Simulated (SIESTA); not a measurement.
## Relaxation of the atoms of CaF2 (R3m, 3 atoms in the cell) at several settings

```xyz
3
Lattice="1.4407 0.8318 5.5783 -1.4407 0.8318 5.5783 0.0000 -1.6636 5.5783" Properties=species:S:1:pos:R:3 pbc="T T T"
Ca     0.0000     0.0000     0.0000
F      0.0000     0.0000    12.5897
F      0.0000     0.0000     9.7230
```

Base: GGA PBE, numerical atomic orbitals DZP, PseudoDojo PBE standard norm-conserving potentials (rewritten from UPF to PSML) (SIESTA). Its settings: XC.functional = GGA; XC.authors = PBE; potentials = PseudoDojo PBE standard; PAO.BasisSize = DZP; PAO.EnergyShift = 0.01 Ry; MeshCutoff = 400 Ry; kgrid.MonkhorstPack = 7 7 7; OccupationFunction = MP; OccupationMPOrder = 1; ElectronicTemperature = 2320.9 K; MaxSCFIterations = 150; SCF.Mixer.Method = Pulay; SCF.Mixer.Weight = 0.2; SCF.Mixer.History = 6; SCF.DM.Tolerance = 1.0E-05. Starting volume 13.37 Å³ per atom.

Each line gives the change from the base single point and the result:

- MD.TypeOfRun: default → CG; MD.Steps: default → 40; MD.MaxForceTol: default → 0.02 eV/Ang: pressure 34.57 GPa; largest force (vector length) 0.009 eV/Å; relaxation steps 10; free energy against the base single point -60.1 meV/atom.
- atoms moved at random; MD.TypeOfRun: default → CG; MD.Steps: default → 40; MD.MaxForceTol: default → 0.005 eV/Ang: pressure 34.57 GPa; largest force (vector length) 0.003 eV/Å; relaxation steps 14; free energy against the base single point -60.1 meV/atom.
- atoms moved at random; SCF.DM.Tolerance: 1.0E-05 → default; SCF.DM.Converge: default → false; SCF.H.Converge: default → false; SCF.FreeE.Converge: default → true; SCF.FreeE.Tolerance: default → 1.0E-03 eV; MD.TypeOfRun: default → CG; MD.Steps: default → 40; MD.MaxForceTol: default → 0.03 eV/Ang: pressure 34.61 GPa; largest force (vector length) 0.022 eV/Å; relaxation steps 14; free energy against the base single point -60.0 meV/atom.

The starting cell was generated: these elements placed on a structure prototype, without a prior relaxation; it need not be a known phase or ordering of this composition. Values carry the incompleteness of an atom-centred basis. In the base run, forces exceed 1 eV/Å.
